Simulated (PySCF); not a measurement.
C₂H₃BF₂O, SMILES FB1OC[C@H]1F. Atoms are numbered in the order given.

```xyz
9

F      2.0003    -0.2677     0.3568
B      0.7274    -0.3164     0.0327
O     -0.0659    -1.4199     0.0555
C     -1.2373    -0.6155    -0.3143
C     -0.4159     0.6821    -0.4737
F     -0.7962     1.7219     0.3476
H     -1.7104    -1.0228    -1.2205
H     -1.9583    -0.5678     0.5152
H     -0.3583     1.0444    -1.5135
```
Charge 0, spin multiplicity 1.

Geometry: B3LYP-D3(BJ)/def2-SVP. The structure was generated by enumeration; whether it is a known compound was not checked.

Level of theory: HF/pcSseg-1 (PySCF).

GIAO shieldings, no solvent; atoms listed in one row are averaged. δ = σ(ref) − σ: ¹⁹F against CFCl3 (σ = 238.5 ppm); ¹¹B against BF3 (σ = 102.7 ppm); ¹⁷O against H2O (σ = 333.0 ppm); ¹³C against TMS (σ = 192.6 ppm); ¹H against TMS (σ = 31.99 ppm), references at their B3LYP-D3(BJ)/def2-TZVP geometries, non-relativistic.

```json
[
 {"nucleus": "¹⁹F", "atoms": "F1", "count": "1", "δ (ppm)": "-61.5"},
 {"nucleus": "¹⁹F", "atoms": "F6", "count": "1", "δ (ppm)": "-217.6"},
 {"nucleus": "¹¹B", "atoms": "B2", "count": "1", "δ (ppm)": "16.9"},
 {"nucleus": "¹⁷O", "atoms": "O3", "count": "1", "δ (ppm)": "151.2"},
 {"nucleus": "¹³C", "atoms": "C5", "count": "1", "δ (ppm)": "78.6"},
 {"nucleus": "¹³C", "atoms": "C4", "count": "1", "δ (ppm)": "68.5"},
 {"nucleus": "¹H", "atoms": "H9", "count": "1", "δ (ppm)": "5.10"},
 {"nucleus": "¹H", "atoms": "H8", "count": "1", "δ (ppm)": "4.74"},
 {"nucleus": "¹H", "atoms": "H7", "count": "1", "δ (ppm)": "4.63"}
]
```
